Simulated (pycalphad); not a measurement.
All values are pycalphad results on the COST 507 light-alloy database (1999) (1 atm), not direct measurements. These are 1990s assessments: newer ones move some temperatures and phases. Diffusion is slow at the low end, where real alloys seldom reach equilibrium.

# Mg-0.62Cu-3.32Zn (at.%): equilibrium cooling sequence

```json
[
 {"T (K)": "891.4", "phases above": "liquid", "phases below": "hcp + liquid"},
 {"T (K)": "710.4", "phases above": "hcp + liquid", "phases below": "hcp + LAVES_C15 + liquid"},
 {"T (K)": "681.9", "phases above": "hcp + LAVES_C15 + liquid", "phases below": "hcp + LAVES_C15"},
 {"T (K)": "668.5", "phases above": "hcp + LAVES_C15", "phases below": "hcp + LAVES_C15 + LAVES_C36"},
 {"T (K)": "610.7", "phases above": "hcp + LAVES_C15 + LAVES_C36", "phases below": "hcp + LAVES_C36"},
 {"T (K)": "463.9", "phases above": "hcp + LAVES_C36", "phases below": "hcp + LAVES_C36 + MGZN"}
]
```

Changes were sought between steps of 20 K, so a narrower field can be missed.

Database names, with the compositions (at.%) that they take in these runs: LAVES_C15: Zn 41-45 Mg 33 Cu 22-26; LAVES_C36: Zn 49-53 Mg 33 Cu 13-17; MGZN: Mg 48 Zn 46 Cu 6.
